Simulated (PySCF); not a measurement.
# Computed properties of ClHSeTe, SMILES Cl[Te][SeH]

Te(Cl)(SeH) (ClHSeTe), SMILES Cl[Te][SeH]. Geometry optimised at PBE0-D3(BJ)/def2-SVP. The def2 effective core potentials stand for the cores of Te; spin–orbit coupling is left out. The values are those of a single conformer. All values are computed for the isolated molecule unless a solvent is named; none is compared with measurement here.

**Structure.** All 6 harmonic modes at PBE0-D3(BJ)/def2-SVP (PySCF) are real, so it is a minimum. With heavy atoms numbered as in [Te:1]([Cl:2])[SeH:3], the shortest bond between them is Te1–Cl2 at 2.388 Å and the longest Te1–Se3 at 2.491 Å.

**Vibrations.** The strongest infrared lines (harmonic, unscaled, degenerate partners summed) lie at 356 cm⁻¹ (35 km/mol, Cl 78 %, Te 22 %), 326 cm⁻¹ (10 km/mol, H 97 %), 2416 cm⁻¹ (8 km/mol, H 99 %). The softest mode is at 101 cm⁻¹ and the zero-point energy is 5.9 kcal/mol.

**Electronic structure.** r2SCAN/def2-TZVPD (PySCF) places the frontier levels at -5.87 and -3.33 eV, a gap of 2.54 eV, and gives a dipole moment of 2.08 D and a mean polarisability of 87.7 bohr³.

**Excitations.** TDA-M06-2X/def2-SVPD (PySCF) has S1 at 2.70 eV (459 nm, f = 0.000, dark); the most intense of the 10 singlets computed lies at 6.18 eV (f = 0.09). T1 (TDA) is at 2.00 eV, 0.70 eV under S1.
